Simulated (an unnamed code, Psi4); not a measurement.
Species: disilene, Si2H4, charge 0, multiplicity 1. SMILES: [SiH2]=[SiH2]
Geometry: optimised at B3LYP-D3(BJ)/def2-TZVP (unnamed code).

Property: vertical electron affinity to the doublet, in eV. Set-up: 6-311+G** with 5d, 6d on Na to Ar in the unnamed code; each state is the SCF solution reached for its charge and spin; non-relativistic; no dispersion term unless named; UHF or UKS for open shells; 6-31G* and kin with 6d, 5d where marked; no spin-orbit coupling; frozen cores in correlated levels. First-principles rows: single points at B3LYP-D3(BJ) geometries (unnamed code). Anions need diffuse functions, which STO-3G, LANL2DZ, def2-SVP, cc-pVDZ and Pople sets without + lack. The Hartree-Fock reference of [SiH2]=[SiH2] (Si2H4) is unstable towards a lower, spin-broken solution.

```
level               program  vertical electron affinity to the doublet (eV)
------------------  -------  ----------------------------------------------
HF/6-31G*           unnamed                                           -0.28
HF/6-311+G**        unnamed                                           -0.03
PBE/6-311+G**       unnamed                                            0.47
B3LYP/6-31G*        unnamed                                            0.13
wB97X-D/6-31G*         Psi4                                            0.23
MP2/6-311+G**       unnamed                                            0.04
PBE0/def2-TZVPD     unnamed                                            0.48
wB97X-V/def2-TZVPD  unnamed                                            0.41
```

No value to compare with is used here. The 6 habitual levels span -0.28 (HF/6-31G*) to 0.47 eV (PBE/6-311+G**); PBE0/def2-TZVPD gives 0.48.

The levels are drawn from those run, B3LYP/6-31G* more often than the rest, none by its result; runs whose electronic state is in doubt are left out.
